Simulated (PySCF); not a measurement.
Gas-phase reaction: Al₂O + 2 OH + 3 AlHCl₂ → 3 AlCl₂OH + 2 AlH

Method: PySCF energies plus ideal-gas RRHO corrections (1 bar). S°(298 K) at PBE0/def2-TZVP differs from the NASA 1993 table for Al₂O (+6 J/mol/K); whether the harmonic model or the table's entry is off was not settled. † marks an energy on the PBE0/def2-TZVP geometry and frequencies; other levels use their own. CCSD(T) freezes the core. 6-31G* has spherical d functions here. Open shells (unrestricted): OH (multiplicity 2, electronic degeneracy 4); the rest are closed-shell singlets. Spin-orbit splitting is ignored; it lowers the true energy and changes the entropy of OH. B3LYP is the form with VWN-RPA correlation. AlHCl₂, AlCl₂OH: computed as isolated molecules; such fragments, hydroxides, amides, oligomers or adducts are transient or little studied in the gas. CCSD(T) isn't extrapolated to the basis-set limit; its ΔH°(298 K) is -464.1 kJ in def2-SVP and -512.4 kJ in def2-TZVPP. The harmonic model lacks anharmonicity and excited electronic states, which grow with temperature; levels with a mode under 35 cm⁻¹ are left out. Soft modes under 120 cm⁻¹ make the harmonic entropy rough for Al₂O.

ΔH° and ΔS° at 298 K: B3LYP/6-31G* -457 kJ, -149 J/K; B3LYP/def2-TZVP† -483 kJ, -147 J/K; CCSD(T)/def2-TZVPP† -512 kJ, -147 J/K; HF/6-31G* -277 kJ, -147 J/K; HF/def2-TZVP† -314 kJ, -147 J/K; PBE0/def2-QZVP† -495 kJ, -147 J/K.

Task: With the heat capacities included, give log10 K (1 bar) at 1000, 1400, 1600, 2000, 2500 K from B3LYP/6-31G*, B3LYP/def2-TZVP†, CCSD(T)/def2-TZVPP†, HF/6-31G*, HF/def2-TZVP†, PBE0/def2-QZVP†.

Result: 
```json
[
 {"T (K)": "1000", "B3LYP/6-31G*": "16.3", "B3LYP/def2-TZVP†": "17.7", "CCSD(T)/def2-TZVPP†": "19.3", "HF/6-31G*": "7.0", "HF/def2-TZVP†": "8.9", "PBE0/def2-QZVP†": "18.4"},
 {"T (K)": "1400", "B3LYP/6-31G*": "9.6", "B3LYP/def2-TZVP†": "10.6", "CCSD(T)/def2-TZVPP†": "11.7", "HF/6-31G*": "3.0", "HF/def2-TZVP†": "4.3", "PBE0/def2-QZVP†": "11.1"},
 {"T (K)": "1600", "B3LYP/6-31G*": "7.5", "B3LYP/def2-TZVP†": "8.4", "CCSD(T)/def2-TZVPP†": "9.4", "HF/6-31G*": "1.7", "HF/def2-TZVP†": "2.9", "PBE0/def2-QZVP†": "8.8"},
 {"T (K)": "2000", "B3LYP/6-31G*": "4.6", "B3LYP/def2-TZVP†": "5.4", "CCSD(T)/def2-TZVPP†": "6.1", "HF/6-31G*": "0.0", "HF/def2-TZVP†": "0.9", "PBE0/def2-QZVP†": "5.7"},
 {"T (K)": "2500", "B3LYP/6-31G*": "2.3", "B3LYP/def2-TZVP†": "2.9", "CCSD(T)/def2-TZVPP†": "3.5", "HF/6-31G*": "-1.3", "HF/def2-TZVP†": "-0.6", "PBE0/def2-QZVP†": "3.2"}
]
```
